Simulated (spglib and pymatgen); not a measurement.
```cif
data_Cd8Eu4
_chemical_formula_sum 'Eu4 Cd8'
_space_group_name_H-M_alt 'Imma'
_space_group_IT_number 74
_space_group_name_Hall '-I 2b 2'
_cell_length_a 5.04452
_cell_length_b 7.79468
_cell_length_c 8.42470
_cell_angle_alpha 90.000
_cell_angle_beta 90.000
_cell_angle_gamma 90.000
loop_
_atom_site_label
_atom_site_type_symbol
_atom_site_symmetry_multiplicity
_atom_site_Wyckoff_symbol
_atom_site_fract_x
_atom_site_fract_y
_atom_site_fract_z
_atom_site_occupancy
Eu1 Eu 4 e 0.00000 0.75000 0.04207 1
Cd1 Cd 8 h 0.00000 0.05281 0.33511 1
```

**Question.** Decompose the zone-centre vibrations into irreducible representations and say which are IR or Raman active.

**Answer.** Point group mmm, 6 atoms in the primitive cell, 18 modes. Γ = 3Ag + B1g + 2B2g + 3B3g + Au + 3B1u + 3B2u + 2B3u. Acoustic: B1u + B2u + B3u. IR active: 2B1u + 2B2u + B3u. Raman active: 3Ag + B1g + 2B2g + 3B3g. Silent: Au. (Labels as in phonopy's character tables, standard setting.)

The structure is the DFT-relaxed one (GGA, GGA+U or r2SCAN) of Materials Project entry mp-30487. (spglib and pymatgen; tolerance 0.01 Å.)
